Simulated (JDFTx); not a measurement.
An input for JDFTx (a modified build) (Ni(100), CANDLE, water, 1 M KF; bohr, hartree) and the course of its log:

```
lattice \
  4.6436280312 0.0000000000 0.0000000000 \
  0.0000000000 4.6436280312 0.0000000000 \
  0.0000000000 0.0000000000 43.4637008664
coords-type Lattice
ion Ni 0.0000000000 0.0000000000 -0.1510934780 0
ion Ni 0.5000000000 0.5000000000 -0.0755467390 0
ion Ni 0.0000000000 0.0000000000 0.0000000000 0
ion Ni 0.5000000000 0.5000000000 0.0755467390 0
ion Ni 0.0000000000 0.0000000000 0.1510934780 0
ion-species pseudo/ni_pbe_v1.4.upf
elec-cutoff 20 100
elec-ex-corr gga-PBE
coulomb-interaction Slab 001
coulomb-truncation-embed 0 0 0
kpoint-folding 10 10 1
elec-smearing Fermi 0.004
elec-n-bands 61
spintype z-spin
elec-initial-magnetization 3.5 no
initial-magnetic-moments Ni 0.7 0.7 0.7 0.7 0.7
electronic-scf nIterations 100 energyDiffThreshold 1e-08 mixFraction 0.3
fluid LinearPCM
pcm-variant CANDLE
fluid-solvent H2O
fluid-cation K+ 1
fluid-anion F- 1
fluid-minimize nIterations 400 knormThreshold 1e-11
wavefunction read vac.wfns
elec-initial-eigenvals vac.eigenvals
dump-name f0.$VAR
dump End State Ecomponents EigStats BandEigs Forces ElecDensity IonicPositions Fillings Kpoints Dtot FluidDebug BoundCharge FluidDensity
```

```
[one cycle in 5 is shown, and the last three; fluid-solver lines are left out]
	FillingsUpdate:  mu: -0.172468727  nElectrons: 90.000000  magneticMoment: [ Abs: 3.94073  Tot: +3.46937 ]
SCF: Cycle:  0   F: -856.131898349303356   dF: +2.576e-05   |Residual|: 2.116e-03   |deigs|: 1.149e-04
	FillingsUpdate:  mu: -0.170946621  nElectrons: 90.000000  magneticMoment: [ Abs: 3.93557  Tot: +3.46874 ]
SCF: Cycle:  5   F: -856.131944532217290   dF: -5.814e-06   |Residual|: 4.322e-04   |deigs|: 5.426e-04
	FillingsUpdate:  mu: -0.169585004  nElectrons: 90.000000  magneticMoment: [ Abs: 3.93816  Tot: +3.46822 ]
SCF: Cycle: 10   F: -856.131945842911477   dF: -5.370e-08   |Residual|: 1.145e-04   |deigs|: 9.356e-05
	FillingsUpdate:  mu: -0.169479430  nElectrons: 90.000000  magneticMoment: [ Abs: 3.93845  Tot: +3.46830 ]
SCF: Cycle: 15   F: -856.131945553569039   dF: -2.251e-07   |Residual|: 3.045e-04   |deigs|: 4.886e-05
	FillingsUpdate:  mu: -0.169436086  nElectrons: 90.000000  magneticMoment: [ Abs: 3.93846  Tot: +3.46845 ]
SCF: Cycle: 20   F: -856.131946051573891   dF: +1.771e-08   |Residual|: 1.091e-04   |deigs|: 1.288e-04
	FillingsUpdate:  mu: -0.169396150  nElectrons: 90.000000  magneticMoment: [ Abs: 3.93849  Tot: +3.46850 ]
SCF: Cycle: 25   F: -856.131945903786004   dF: +1.762e-07   |Residual|: 2.049e-04   |deigs|: 3.265e-05
	FillingsUpdate:  mu: -0.169449924  nElectrons: 90.000000  magneticMoment: [ Abs: 3.93847  Tot: +3.46850 ]
SCF: Cycle: 30   F: -856.131945665650392   dF: +4.181e-07   |Residual|: 3.158e-04   |deigs|: 4.877e-05
	FillingsUpdate:  mu: -0.169410321  nElectrons: 90.000000  magneticMoment: [ Abs: 3.93847  Tot: +3.46850 ]
SCF: Cycle: 35   F: -856.131946080826083   dF: -3.569e-08   |Residual|: 3.234e-05   |deigs|: 8.759e-06
	FillingsUpdate:  mu: -0.169424685  nElectrons: 90.000000  magneticMoment: [ Abs: 3.93846  Tot: +3.46850 ]
SCF: Cycle: 40   F: -856.131946077909447   dF: -6.295e-08   |Residual|: 6.033e-05   |deigs|: 1.362e-05
	FillingsUpdate:  mu: -0.169423273  nElectrons: 90.000000  magneticMoment: [ Abs: 3.93846  Tot: +3.46850 ]
SCF: Cycle: 45   F: -856.131946082002059   dF: -6.956e-08   |Residual|: 5.150e-05   |deigs|: 2.235e-05
	FillingsUpdate:  mu: -0.169416654  nElectrons: 90.000000  magneticMoment: [ Abs: 3.93846  Tot: +3.46850 ]
SCF: Cycle: 50   F: -856.131946088746759   dF: -5.977e-08   |Residual|: 1.106e-05   |deigs|: 1.916e-05
	FillingsUpdate:  mu: -0.169418248  nElectrons: 90.000000  magneticMoment: [ Abs: 3.93846  Tot: +3.46850 ]
SCF: Cycle: 55   F: -856.131946088552127   dF: -8.762e-08   |Residual|: 1.331e-05   |deigs|: 1.269e-05
	FillingsUpdate:  mu: -0.169435741  nElectrons: 90.000000  magneticMoment: [ Abs: 3.93846  Tot: +3.46849 ]
SCF: Cycle: 60   F: -856.131945912030801   dF: +1.731e-07   |Residual|: 2.131e-04   |deigs|: 1.453e-05
	FillingsUpdate:  mu: -0.169405443  nElectrons: 90.000000  magneticMoment: [ Abs: 3.93846  Tot: +3.46849 ]
SCF: Cycle: 65   F: -856.131946062651423   dF: +8.524e-09   |Residual|: 6.197e-05   |deigs|: 2.838e-05
	FillingsUpdate:  mu: -0.169423537  nElectrons: 90.000000  magneticMoment: [ Abs: 3.93846  Tot: +3.46849 ]
SCF: Cycle: 70   F: -856.131946072909045   dF: -2.197e-09   |Residual|: 5.697e-05   |deigs|: 3.304e-05
	FillingsUpdate:  mu: -0.169435973  nElectrons: 90.000000  magneticMoment: [ Abs: 3.93846  Tot: +3.46849 ]
SCF: Cycle: 75   F: -856.131946045435257   dF: +2.294e-08   |Residual|: 1.162e-04   |deigs|: 1.692e-05
	FillingsUpdate:  mu: -0.169430586  nElectrons: 90.000000  magneticMoment: [ Abs: 3.93846  Tot: +3.46849 ]
SCF: Cycle: 80   F: -856.131946063901637   dF: -2.606e-09   |Residual|: 1.006e-04   |deigs|: 1.427e-05
	FillingsUpdate:  mu: -0.169417352  nElectrons: 90.000000  magneticMoment: [ Abs: 3.93846  Tot: +3.46849 ]
SCF: Cycle: 85   F: -856.131946053127194   dF: +3.213e-08   |Residual|: 8.215e-05   |deigs|: 5.931e-06
	FillingsUpdate:  mu: -0.169420719  nElectrons: 90.000000  magneticMoment: [ Abs: 3.93846  Tot: +3.46849 ]
SCF: Cycle: 90   F: -856.131945972347467   dF: +1.163e-07   |Residual|: 1.930e-04   |deigs|: 3.832e-06
	FillingsUpdate:  mu: -0.169433912  nElectrons: 90.000000  magneticMoment: [ Abs: 3.93846  Tot: +3.46849 ]
SCF: Cycle: 95   F: -856.131946062266024   dF: +3.616e-09   |Residual|: 1.043e-04   |deigs|: 2.714e-05
	FillingsUpdate:  mu: -0.169422155  nElectrons: 90.000000  magneticMoment: [ Abs: 3.93846  Tot: +3.46849 ]
SCF: Cycle: 97   F: -856.131946086225412   dF: -3.197e-08   |Residual|: 3.761e-05   |deigs|: 1.808e-05
	FillingsUpdate:  mu: -0.169418509  nElectrons: 90.000000  magneticMoment: [ Abs: 3.93846  Tot: +3.46849 ]
SCF: Cycle: 98   F: -856.131946072336063   dF: +1.389e-08   |Residual|: 5.435e-05   |deigs|: 3.922e-06
	FillingsUpdate:  mu: -0.169432833  nElectrons: 90.000000  magneticMoment: [ Abs: 3.93846  Tot: +3.46849 ]
SCF: Cycle: 99   F: -856.131946049821522   dF: +2.251e-08   |Residual|: 1.151e-04   |deigs|: 1.453e-05
SCF: None of the convergence criteria satisfied after 100 iterations.
IonicMinimize: Iter:   0  F: -856.131946049821522  |grad|_K:  0.000e+00
IonicMinimize: Converged (|grad|_K<1.000000e-04).
```

This run gave no converged result. The loop ran out of cycles short of its threshold. It has stalled and not diverged: the last ten energies span 1e-07 Ha, so the total is near its end, but levels, forces and charges aren't shown converged.
